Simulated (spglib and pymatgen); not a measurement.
Space group P2₁/c (No. 14); a = 5.4588 Å, b = 8.4904 Å, c = 9.5963 Å, α = γ = 90.00°, β = 101.14°

```json
[
 {"atom": "Li", "site": "4e", "symmetry": "1", "x": "0.7048", "y": "0.2171", "z": "0.0080"},
 {"atom": "Al", "site": "4e", "symmetry": "1", "x": "0.2497", "y": "0.0866", "z": "0.4954"},
 {"atom": "Ge", "site": "4e", "symmetry": "1", "x": "0.4311", "y": "0.0844", "z": "0.2094"},
 {"atom": "Ge", "site": "4e", "symmetry": "1", "x": "0.0540", "y": "0.3871", "z": "0.2793"},
 {"atom": "O", "site": "4e", "symmetry": "1", "x": "0.5432", "y": "0.0727", "z": "0.3972"},
 {"atom": "O", "site": "4e", "symmetry": "1", "x": "0.6985", "y": "0.0107", "z": "0.1407"},
 {"atom": "O", "site": "4e", "symmetry": "1", "x": "0.4109", "y": "0.2571", "z": "0.1108"},
 {"atom": "O", "site": "4e", "symmetry": "1", "x": "0.2093", "y": "0.9324", "z": "0.1431"},
 {"atom": "O", "site": "4e", "symmetry": "1", "x": "0.0356", "y": "0.9018", "z": "0.4099"},
 {"atom": "O", "site": "4e", "symmetry": "1", "x": "0.1177", "y": "0.1896", "z": "0.3256"}
]
```

### Question
Do the factor-group analysis of the Γ-point phonons.

### Answer
Point group 2/m, 40 atoms in the primitive cell, 120 modes. Γ = 30Ag + 30Bg + 30Au + 30Bu. Acoustic: Au + 2Bu. IR active: 29Au + 28Bu. Raman active: 30Ag + 30Bg. Silent: none. (Labels as in phonopy's character tables, standard setting.)

The structure is the DFT-relaxed one (GGA, GGA+U or r2SCAN) of Materials Project entry mp-1020030. (spglib and pymatgen; tolerance 0.01 Å.)
